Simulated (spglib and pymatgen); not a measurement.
A powder of Ba is cubic.

Simulated powder pattern, Cu Kα, λ = 1.54184 Å (kinematic, ideal powder, no thermal factors, no anomalous dispersion; the 18 strongest lines at most, above 1 %, up to 2θ = 90°):

| 2θ (°) | I/Imax (%) |
|---|---|
| 23.84 | 100 |
| 27.59 | 52 |
| 39.42 | 40 |
| 46.59 | 49 |
| 48.79 | 14 |
| 56.97 | 6.7 |
| 62.63 | 20 |
| 64.45 | 18 |
| 71.49 | 14 |
| 76.57 | 15 |
| 84.83 | 4.5 |
| 89.73 | 16 |

Question: What lattice and cell parameters give these lines?

Answer: With 1/d² = (h² + k² + l²)/a², the values of sin²θ stand in the ratios 3 : 4 : 8 : 11 : 12 : 16 : 19 : 20 : 24 : 27 : 32 : 35. Centring F, a = b = c = 6.465 Å, α = β = γ = 90.00°. Lines: 23.84° (111), 27.59° (200), 39.42° (220), 46.59° (311), 48.79° (222), 56.97° (400), 62.63° (331), 64.45° (420), 71.49° (422), 76.57° (511)+(333), 84.83° (440), 89.73° (531). The structure behind the pattern has space group Fm-3m (No. 225); the lines alone need not fix it.

The structure is the DFT-relaxed one (GGA, GGA+U or r2SCAN) of Materials Project entry mp-10679. Analysis: spglib and pymatgen, 0.01 Å.
